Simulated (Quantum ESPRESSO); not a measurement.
# Quadrupole interaction in K2NaYBr6 (changed cell)

```xyz
10
Lattice="0.0000 5.7325 5.5622 5.7325 0.0000 5.5622 5.7325 5.7325 0.0000" Properties=species:S:1:pos:R:3 pbc="T T T"
K      8.5988     8.5988     8.3434
K      2.8663     2.8663     2.7811
Na     5.7325     5.7325     5.5622
Y      0.0000     0.0000     0.0000
Br     2.7919     5.7325     5.5622
Br     8.6732     5.7325     5.5622
Br     5.7325     2.7919     5.5622
Br     5.7325     8.6732     5.5622
Br     5.7325     5.7325     2.7541
Br     5.7325     5.7325     8.3703
```
The cell was made here from a computed Materials Project entry: strained by -2 % along the cube axis and by +1 % across it, atoms relaxed (PBE without dispersion, pw.x of a modified build of Quantum ESPRESSO, symmetry kept). The parent is K2NaYBr6 in Fm-3m; whether this form has been observed was not checked. Stability against distortions was not tested. The run has no spin polarisation.

Computed: field gradients by a PBE PAW density (pw.x of Quantum ESPRESSO, JTH datasets) with the all-electron reconstruction of Petrilli and co-workers, 30 Ha, k-mesh 4×4×4 through Γ.

```
site                    site symmetry  Vzz (a.u.)   η_Q       ∣C_Q∣ (MHz)
----------------------  -------------  ----------  ----  ----------------
K (atoms 1, 2)                   -4m2  under 0.02     –  under 0.27 (³⁹K)
Na (atom 3)                     4/mmm      -0.040  0.00       0.98 (²³Na)
Y (atom 4)                      4/mmm      -0.128  0.00                 –
Br1 (atoms 5, 6, 7, 8)            m2m       0.883  0.13       64.9 (⁷⁹Br)
Br2 (atoms 9, 10)                 4mm       0.841  0.00       61.8 (⁷⁹Br)
```

Quadrupole moments taken as inputs (sizes, barn, from the tables of PySCF and pymatgen): ³⁹K 0.0585, ²³Na 0.104, ⁷⁹Br 0.313.

Convention: |Vzz| is the largest principal value, η_Q = (Vxx − Vyy)/Vzz, |C_Q| = |eQVzz/h|. Cores are frozen. Against all-electron runs on small test molecules, this scheme's |Vzz| missed by −5 % on Br. Na, Y had no test against all-electron runs.
